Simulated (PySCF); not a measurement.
Gas-phase reaction: 2 Al + 2 H2 + CH2CHF → 2 AlCH3 + HF

Computed with PySCF and rigid-rotor harmonic-oscillator thermochemistry at 1 bar. † marks an energy on the PBE0/def2-TZVP geometry and frequencies; other levels use their own. CCSD(T) freezes the core. 6-31G* has spherical d functions here. Open shells (unrestricted): Al (multiplicity 2); the rest are closed-shell singlets. Spin-orbit splitting is ignored; it lowers the true energy and changes the entropy of Al. B3LYP is the form with VWN-RPA correlation. AlCH3: computed as isolated molecules; such fragments, hydroxides, amides, oligomers or adducts are transient or little studied in the gas. CCSD(T) isn't extrapolated to the basis-set limit.

```json
[
 {"level": "B3LYP/def2-TZVP†", "ΔH°(298 K), kJ": "-397"},
 {"level": "CCSD(T)/def2-SVP†", "ΔH°(298 K), kJ": "[?]"},
 {"level": "HF/6-31G*", "ΔH°(298 K), kJ": "-303"},
 {"level": "M06-2X/def2-TZVP†", "ΔH°(298 K), kJ": "[?]"},
 {"level": "PBE/def2-SVP", "ΔH°(298 K), kJ": "-391"},
 {"level": "PBE/def2-TZVP†", "ΔH°(298 K), kJ": "-407"},
 {"level": "PBE0/def2-QZVP†", "ΔH°(298 K), kJ": "[?]"},
 {"level": "PBE0/def2-SVP†", "ΔH°(298 K), kJ": "-414"},
 {"level": "LDA/def2-TZVP†", "ΔH°(298 K), kJ": "-471"},
 {"level": "ωB97X-V/def2-TZVP†", "ΔH°(298 K), kJ": "[?]"}
]
```

Problem. Complete the blanks.

Solution. 
- CCSD(T)/def2-SVP†, ΔH°(298 K), kJ: -403
- M06-2X/def2-TZVP†, ΔH°(298 K), kJ: -440
- PBE0/def2-QZVP†, ΔH°(298 K), kJ: -430
- ωB97X-V/def2-TZVP†, ΔH°(298 K), kJ: -429
